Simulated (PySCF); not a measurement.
Gas-phase reaction: 2 TaCl3NH + 2 NH + Cl2 → 2 TaCl4NH2 + N2

Computed with PySCF and rigid-rotor harmonic-oscillator thermochemistry at 1 bar. † marks an energy on the PBE0/def2-TZVP geometry and frequencies; other levels use their own. Open shells (unrestricted): NH (multiplicity 3); the rest are closed-shell singlets. Ta: scalar-relativistic def2 core potential, no spin-orbit coupling. TaCl3NH, TaCl4NH2: computed as isolated molecules; such fragments, hydroxides, amides, oligomers or adducts are transient or little studied in the gas.

PBE0/def2-SVP† gives ΔH°(298 K) = -1134 kJ.

Task: What do PBE0/def2-TZVP, PBE0/def2-QZVP†, HF/def2-TZVP† give?

Result: PBE0/def2-TZVP: -1095 kJ; PBE0/def2-QZVP†: -1094 kJ; HF/def2-TZVP†: -826 kJ. For scale, ΔH°(298 K) is -1134 kJ at this level, -1142 kJ at ωB97M-V/def2-TZVP†, and runs from -1296 to -826 kJ over the 16 levels computed.
